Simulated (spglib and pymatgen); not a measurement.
The cell below is in an arbitrary setting: basis, origin, orientation and order of atoms are not standard.

```xyz
10
Lattice="-7.6554 7.6554 3.7989 0.0000 0.0000 3.7989 0.0000 7.6554 3.7989" Properties=species:S:1:pos:R:3 pbc="T T T"
Ce    -5.3477     5.8721     5.0070
Ce    -4.2585     9.6998     5.0070
Ce    -1.5200     6.9613     5.0070
Ce    -0.4308     3.1336     5.0070
Cu    -5.8157    11.2571     6.9064
Cu    -1.9880     9.2317     6.9064
Cu    -3.7904     7.4294     6.9064
Cu    -7.6181    13.0595     6.9064
In    -2.8892     4.5028     3.1075
In    -6.7169     8.3306     6.9064
```

What is the symmetry of this crystal? Give space group, standard cell and sites.

Tetragonal, point group 4/mmm, Pearson symbol tP10; the primitive cell holds 10 atoms. Sites, in one of the equivalent choices of origin:

Space group P4/mbm (No. 127); a = b = 7.6554 Å, c = 3.7989 Å, α = β = γ = 90.00°

```tsv
atom	site	symmetry	x	y	z
Ce	4h	m.2m	0.1789	0.3211	0.5000
In	2a	4/m..	0.0000	0.0000	0.0000
Cu	4g	m.2m	0.3823	0.1177	0.0000
```

Coordinates from mp-1206783 of the Materials Project (computed, not measured). Worked out with spglib and pymatgen to 0.01 Å.
